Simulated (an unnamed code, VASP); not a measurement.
## Si2Ni: VASP beside the unnamed code

Aim: how closely do two programs agree when they are given the same cell, functional and k mesh? The cell is a member of a volume series, scaled by 1.06 from a relaxed one, so a pressure remains.

Method: plane waves, with VASP 6.6.1 beside it; zone-centre phonons at LDA, in the unnamed code.

### 1. The structure

The structure is cubic, space group Fm-3m (No. 225). Conventional cell: a = 5.456 Å, b = 5.456 Å, c = 5.456 Å, α = 90.00°, β = 90.00°, γ = 90.00°. Nearest to Ni lie 8 Si at 2.36 Å. Nearest to Si lie 4 Ni at 2.36 Å. Farther neighbours are not listed.

### 2. The unnamed code: zone-centre phonons, LDA

The unnamed code runs on its default PAW (the set named soft_2) files.

Second derivatives magnify differences that forces hide, and they need a tight electronic threshold.

File input.yaml:

```yaml
crystal:
  lattice:
    - [0.0, 2.7277614386, 2.7277614386]
    - [2.7277614386, 0.0, 2.7277614386]
    - [2.7277614386, 2.7277614386, 0.0]
  atoms:
    - { symbol: Ni, position: [0.0, 0.0, 0.0] }
    - { symbol: Si, position: [0.25, 0.25, 0.25] }
    - { symbol: Si, position: [0.75, 0.75, 0.75] }
hamiltonian:
  xc: lda
  pseudopotentials: { kind: paw }
magnetization:
  spin_polarized: true
kpoints:
  mp_grid: { grid: [12, 12, 12] }
scf:
  occupations: { method: gaussian, width: 0.05 }
phonons:
  method: dfpt
  qpoints: [[0, 0, 0]]
```

Started as:

```bash
> dft run input.yaml --threads 4 --pin off --max-ram 9216MiB --backend cpu --events-out ev --progress --plain --runs-dir out
```

Numbers of over 12 decimals in the logs are rounded to 6 here.

The log of the run:

```text
band count auto-derived: 18 (N_el = 26.0; filled up to band 13; 17 by the electrons, moments and atoms)
zone centre: on kpoints.mp_grid the ground state, and the responses unless they are solved on pairs of k-points, stand on 163 of the mesh's 1728 k-points, reduced under 8 symmetry operations, with k and −k counted as one. Each operation leaves every solved displacement unchanged or reverses it
Engine: dft, aarch64-unknown-linux-gnu
Pseudopotentials: kind: paw
Pseudopotential: Ni, paw, valence charge 18, recommended cutoff 420 eV (normal), Ni.paw
Pseudopotential: Si, paw, valence charge 4, recommended cutoff 420 eV (normal), Si.paw
Functional definition: SPW92
  exchange = slater_x
  correlation = pw_c
Crystal: 3 atoms, lattice volume = 40.593 Å³
Basis set: ecut = 420 eV, 821 PW (Γ), exchange–correlation on 54×54×54 points (8 copies of the dense FFT grid, shifted against one another)
Bands: 18, of which v1, the nominal top of the filled ones, is band 13 counted from 1 (12 counted from 0)
Symmetry: 48 space group operations
Space group: Fm-3m (ITA 225), of the structure as read, at distance tolerance 3.4e-5 Å
k-points: 72 of 1728
Non-local potential: Ni, projectors of the file, l = 0: 3, l = 1: 2, l = 2: 3, l = 3: 1
Non-local potential: Si, projectors of the file, l = 0: 2, l = 1: 2, l = 2: 2
PAW form: soft (Blöchl's): semilocal exchange-correlation on the pseudo side does not see the compensation charge
PAW frozen core: Ni, regenerated for the run's functional, and the local potential with it (the file was generated under x = pbe(κ = 0.804, μ = 0.219515), c = pbe(β = 0.066725))
PAW frozen core: Si, regenerated for the run's functional, and the local potential with it (the file was generated under x = pbe(κ = 0.804, μ = 0.219515), c = pbe(β = 0.066725))
PAW one-centre angular grid: Ni, 590 points (default); XC on 64 Gauss nodes
PAW one-centre angular grid: Si, 110 points (default); XC on 64 Gauss nodes
Initial density: superposition of atomic densities (chi_scale 0.1, normalization cell, long waves kept (reshape's long-wave potential 0.00 eV rms))
Initial wavefunctions: pseudopotential atomic-orbital guess
Functional: x = slater, c = lda
SCF 1 converged in 14 iterations: F = -6992.011257 eV  dr2 = 2.07e-9
  greatest PAW one-centre occupation: 1.001 electrons in one spin orbital (limit 2), on the Ni atom at site 0 (counted from 0), in its partial waves of l = 1
the input gives no starting moments: this run first made a single point of its starting geometry. This run's own SCFs start from that state's density, with no starting moments from it.
k-points: 163 of 1728 (irreducible under 8 space group operations, time reversal used)
Initial density: read from a saved state, or passed on in memory by an earlier SCF of this step, an earlier step, the calling program or the single point that the run made first
Stability of the state it starts from, as read at its close in the collinear treatment: not read negative (Ritz values of 1 − χ₀K, real part plus size of imaginary part, from 0.83 to 0.96, by its mixing steps under the symmetry group of the SCF that read it); nothing settles its magnetic order
iter 1 solved again at ethr=4.57e-7 eV; its pass at ethr=3.10e-3 eV (dr2=1.19e-4 eV) is discarded
SCF iter   1: F=—  HF=-6992.011264 eV  |F-HF|=—  |Δ(HF+E_count)|=         —  Δρ=1.79e-6 (↑1.79e-6 ↓1.79e-6)  dr2=3.06e-9  dr2_m=0.00e0  M=0.000 μB ∫|m|=0.000 μB  β_m=0.30  ethr=4.57e-7  ⟨swp⟩=3.0  Hψ=22013  notcnv=0
eigensolver tolerance schedule: the retry pair's looser diagonalisation over-reported the residual by 38847.17 of it (diagonalisation noise at an unbounded share of the residual, at the tolerance the schedule requests for it); recorded, not acted on — ethr = c·dr2/N_el stays at c = 1.0e-1
preconditioner: auto → Kerker (q_TF=auto, 2.533 Å⁻¹)  [metal: Δε(μ)=0.016 eV  Ē_g=8.688 eV  σ=0.050 eV  W_gap=0.18  n_scr=14 (ndim 8)  ℏωp=24.7 eV  f_vac=0.002  D(μ)=1.49/eV (n_scr^D=14)]
spin=Collinear: Kerker preconditioning applied to the charge; magnetization (m = ρ↑ − ρ↓) channel mixes plain (no charge-response kernel on spin).
SCF iter   2: F=—  HF=-6992.011257 eV  |F-HF|=—  |Δ(HF+E_count)|=   6.30e-6  Δρ=1.33e-6 (↑1.33e-6 ↓1.33e-6)  dr2=1.95e-9  dr2_m=0.00e0  M=0.000 μB ∫|m|=0.000 μB  β_m=0.24  ethr=1.18e-11  ⟨swp⟩=3.0  Hψ=6794  notcnv=0
SCF iter   3: F=—  HF=-6992.011257 eV  |F-HF|=—  |Δ(HF+E_count)|=  2.14e-10  Δρ=3.01e-7 (↑3.01e-7 ↓3.01e-7)  dr2=1.43e-10  dr2_m=0.00e0  M=0.000 μB ∫|m|=0.000 μB  β_m=0.62  ethr=7.51e-12  ⟨swp⟩=2.0  Hψ=3349  notcnv=0
SCF iter   4: F=—  HF=-6992.011257 eV  |F-HF|=—  |Δ(HF+E_count)|=  6.37e-12  Δρ=4.05e-7 (↑4.05e-7 ↓4.05e-7)  dr2=1.69e-10  dr2_m=0.00e0  M=0.000 μB ∫|m|=0.000 μB  β_m=0.62  ethr=1.00e-12  ⟨swp⟩=2.7  Hψ=4012  notcnv=0
SCF iter   5: F=—  HF=-6992.011257 eV  |F-HF|=—  |Δ(HF+E_count)|=  2.55e-11  Δρ=1.47e-7 (↑1.47e-7 ↓1.47e-7)  dr2=2.14e-11  dr2_m=0.00e0  M=0.000 μB ∫|m|=0.000 μB  β_m=0.81  ethr=1.00e-12  ⟨swp⟩=1.0  Hψ=2934  notcnv=0
SCF iter   6: F=-6992.011257 eV  HF=-6992.011257 eV  |F-HF|=9.09e-13  |Δ(HF+E_count)|=  9.09e-13  Δρ=1.88e-8 (↑1.88e-8 ↓1.88e-8)  dr2=3.51e-13  dr2_m=0.00e0  M=0.000 μB ∫|m|=0.000 μB  ethr=1.00e-12  ⟨swp⟩=5.0  Hψ=11133  notcnv=0
SCF 2 converged in 6 iterations: F = -6992.011257 eV  dr2 = 3.51e-13
DFPT response loops at Γ: preconditioner auto → Kerker (q_TF=auto, 2.533 Å⁻¹) (partly filled bands, converged f_vac=0.002); β = 1.00, the filter's whole step (`scf.mixing.beta` (0.30) is not read by the response loops under this deck's `scf.mixing.preconditioner`; to damp them name `kerker` or `kerker_dos`, under which they read `scf.mixing.beta`, and type it under 1.00, their step now; both keys bind the ground state too); Broyden in place of MSR1
SCF converged after 6 iterations
Magnetization: 0.0000 μB (13.0000 up, 13.0000 down)
Absolute magnetization: 0.0000 μB (∫|ρ↑−ρ↓|)
Spin contamination: 0.0000 ħ² per cell (⟨S²⟩ above its minimum at these occupations)
Per-site moments (μB) at R_I (Å): [(0.0, 0.974453), (0.0, 0.974453), (0.0, 0.974453)]
Free energy (F): -6992.011257 eV
Harris-Foulkes:  -6992.011257 eV  (|F-HF|=9.09e-13)
Internal energy: -6992.009391 eV  (E = F + TS)
E sigma→0 (E₀):  -6992.010324 eV
Entropy (-TS):   -0.001866 eV (-0.622 meV/atom)
Fermi energy:    12.480655 eV
--- Per-component energies (eV) ---
  E_band       = -356.167948
  E_kinetic    = 370.038630
  E_local      = -4949.622734  (includes V_loc(G=0)·N_el)
  E_nonlocal   = 685.567595
  E_hartree    = 2136.282956
  E_xc         = -197.841650
  E_vxc        = -208.650040  (∫ρ·V_xc dr)
  E_paw        = -2532.135236  (= ΣΔE_a)
  E_vpaw       = -526.067663  (= ΣTr[D̂ρ^β])
  E_aug_tail   = 0.000402  (compensation charges beyond the density's cutoff)
  E_ewald      = -2504.902135
  E_core_change = 0.602782  (= ΣΔE_core)
  E_smearing   = -0.001866  (= −TS)
  E_closure    = 0.000000  (closes the sum)
  Σ components = -6992.011257   (vs F -6992.011257, Δ=0.00e0)
--- Band table (eV; the first three rows and the last of 326) ---
  k-point 0 ↑: bands = [... 9 lower, 9.1684, 11.9264, 14.2302, 14.2302, 14.2302, 14.8493, 14.8493, 14.8493, ... 1 higher]
  k-point 1 ↑: bands = [... 9 lower, 9.1495, 11.8729, 13.2357, 13.7530, 13.7530, 15.3110, 15.3110, 15.9773, ... 1 higher]
  k-point 2 ↑: bands = [... 9 lower, 9.1089, 11.1225, 13.0336, 13.1009, 13.1009, 15.4213, 15.4213, 16.3518, ... 1 higher]
  k-point 162 ↓: bands = [... 9 lower, 8.9228, 9.0375, 9.4839, 10.2075, 14.6910, 14.6910, 17.2014, 17.7323, ... 1 higher]
--- Phonons (Γ-DFPT): 2 representative perturbations + reference, on 163 of 1728 k-points (Σ response iterations 6) ---
  k mesh reduced under 8 symmetry operations, with k and −k counted as one. Each operation leaves every solved displacement unchanged or reverses it
  ASR residual: 4.261e-5 → 0.000e0 eV/Å²; symmetrization residual: 4.806e-6 eV/Å²
  ASR residual per site (eV/Å²): 4.26e-5 1.25e-5 1.25e-5
  Γ frequencies (cm⁻¹): 0.00 0.00 0.00 273.68 273.68 273.68 283.73 283.73 283.73
  non-analytic LO–TO correction: not included (Born effective charges unavailable; polar crystals: no LO–TO splitting at Γ)
--- Phonons (arbitrary-q DFPT): 1 explicit q-point ---
  q = [0, 0, 0] (of the zone-centre solve; hermiticity 1.22e-6, symmetrization 1.15e-13): -0.00 0.00 0.00 273.68 273.68 273.68 283.73 283.73 283.73
  sum rule: each row above includes the acoustic sum rule's correction from the zone centre's row sums; it moved no ω² by more than (0.44 cm⁻¹)²
```

Elapsed: 18 s, on 4 threads of Arm Neoverse V1, shared host; peak memory 0.84 GiB; 67 s of CPU time.

The column dr2 measures how far the density is from self-consistency, as an energy; F and HF (Harris–Foulkes) agree once it is small.

[end of part 1 of 2]

[Lines on the potential files, build, host, timing and source positions are cut from VASP's logs without a mark.]

[Logs are printed without paths, hosts, clocks, repeated set-up lines and the standing remarks that a program may print on its own settings, such as how far it seeks lower states.]

[Hosts, paths, dates, database ids (printed as entryN), source tags and the programs' standing remarks are cut or masked in the printed files.]
